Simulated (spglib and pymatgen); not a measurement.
Space group I4₁/amd, origin choice 1 (No. 141); a = 7.3015 Å, b = 7.3015 Å, c = 6.4381 Å, α = 90.00°, β = 90.00°, γ = 90.00°

```csv
atom,site,symmetry,x,y,z
V,4b,-4m2,0.0000,0.0000,0.5000
Bi,4a,-4m2,0.0000,0.0000,0.0000
O,16h,.m.,0.3185,0.0000,0.0793
```

Task: What layers does a cut along (101) meet, and what is the surface unit cell?

Result: Surface mesh 6.084 Å × 6.084 Å, angle 106.3°, area 35.54 Å². The stacking repeats (up to a lateral shift) every 4.829 Å. Layers (atoms within 0.1 Å grouped), per mesh:

```csv
layer,height (Å),atoms,formal charge,gap to next (Å)
1,0.03,V O,+3,0.47
2,0.49,O,-2,0.33
3,0.82,O2,-4,0.38
4,1.21,Bi,+3,1.21
5,2.41,Bi,+3,0.38
6,2.80,O2,-4,0.33
7,3.13,O,-2,0.47
8,3.60,O V,+3,1.26
```

With formal charges V +5, Bi +3, O -2: the layers are charged, but a repeat unit that starts at layer 1 has no dipole, Tasker type II (non-polar for that cut).

The structure is the DFT-relaxed one (GGA, GGA+U or r2SCAN) of Materials Project entry mp-545850. Analysis: spglib and pymatgen, 0.01 Å.
